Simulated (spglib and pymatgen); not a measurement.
## Na$_{2}$BiO$_{3}$ structure problem

```cif
data_Bi4Na8O12
_chemical_formula_sum 'Na8 Bi4 O12'
_space_group_name_H-M_alt 'C2/c'
_space_group_IT_number 15
_space_group_name_Hall '-C 2yc'
_cell_length_a 5.93504
_cell_length_b 9.91600
_cell_length_c 5.78984
_cell_angle_alpha 90.000
_cell_angle_beta 111.034
_cell_angle_gamma 90.000
loop_
_atom_site_label
_atom_site_type_symbol
_atom_site_symmetry_multiplicity
_atom_site_Wyckoff_symbol
_atom_site_fract_x
_atom_site_fract_y
_atom_site_fract_z
_atom_site_occupancy
Na1 Na 4 e 0.00000 0.08197 0.25000 1
Na2 Na 4 e 0.00000 0.24368 0.75000 1
Bi1 Bi 4 e 0.00000 0.40822 0.25000 1
O1 O 8 f 0.28418 0.06898 0.00012 1
O2 O 4 d 0.25000 0.25000 0.50000 1
```

Task: List the strongest reflections for Cu Kα radiation (λ = 1.54184 Å).

Result: Simulated powder pattern, Cu Kα, λ = 1.54184 Å (kinematic, ideal powder, no thermal factors, no anomalous dispersion; the 30 strongest lines at most, above 1 %, up to 2θ = 90°):

```csv
2θ (°),I/Imax (%),hkl
17.89,13,(020)
18.35,100,(110)
20.45,34,(-1 1 1)
24.36,60,(021)
28.36,14,(111)
32.32,22,(200)
32.50,21,(-1 1 2)
32.83,41,(-1 3 1)
33.16,20,(002)
35.61,20,(-2 2 1)
37.22,33,(-2 0 2)
38.44,59,(131)
40.01,9.6,(041)
43.17,10,(112)
45.65,13,(221)
48.77,12,(150)
49.33,6.1,(240)
49.65,9.0,(-3 1 2)
53.03,8.6,(-2 2 3)
54.03,20,(-3 3 1)
54.17,7.3,(023)
55.13,20,(-1 3 3)
55.37,9.9,(202)
55.61,8.9,(060)
56.41,7.4,(-1 5 2)
64.35,7.1,(-3 3 3)
65.39,6.7,(331)
65.80,6.1,(260)
66.38,6.2,(133)
68.83,9.0,(-2 6 2)
```

The structure is the DFT-relaxed one (GGA, GGA+U or r2SCAN) of Materials Project entry mp-759968. By spglib and pymatgen, symprec 0.01 Å.
